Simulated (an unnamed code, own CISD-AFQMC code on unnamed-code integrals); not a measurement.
AlF2, SMILES `[F][Al-][F]` (excited triplet) (charge -1, multiplicity 3). This triplet is an excited state, 1.94 eV above the relaxed singlet at the level composite: frozen-core CCSD(T) with HF/aug-cc-pVQZ and the correlation energy extrapolated as X^-3 from aug-cc-pVTZ and aug-cc-pVQZ, plus CCSDT(Q) minus CCSD(T) in aug-cc-pVDZ // PBE0-D3(BJ)/def2-TZVPD (unnamed code).

Z-matrix (Å, degrees):
```
Al
F 1 1.7068
F 1 1.7068 2 111.64
```
Charge -1, spin multiplicity 3.

Frozen-core energies in aug-cc-pVDZ from the unnamed code at a geometry from PBE0-D3(BJ)/def2-TZVPD; the HF reference has <S^2> = 2.00 and the T1 diagnostic is 0.018.

```json
[
 {"level": "HF", "energy (Ha)": "-440.94149"},
 {"level": "MP2", "energy (Ha)": "-441.40546"},
 {"level": "CCSD", "energy (Ha)": "-441.40971"},
 {"level": "CCSD(T)", "energy (Ha)": "-441.42077"}
]
```

Q: Estimate the energies of CCSDT, phaseless AFQMC, CISD trial (own CISD-AFQMC code on the unnamed code integrals; ±0.37 mHa) and CCSDT(Q), and give each level's difference from CCSDT(Q).

A: 
```csv
level,energy (Ha),difference from CCSDT(Q) (mHa)
MP2,-441.40546,16.71
CCSD,-441.40971,12.47
CCSD(T),-441.42077,1.40
CCSDT,-441.42142,0.76
"phaseless AFQMC, CISD trial (own CISD-AFQMC code on the unnamed code integrals; ±0.37 mHa)",-441.42222,-0.04
CCSDT(Q),-441.42217,0.00
```
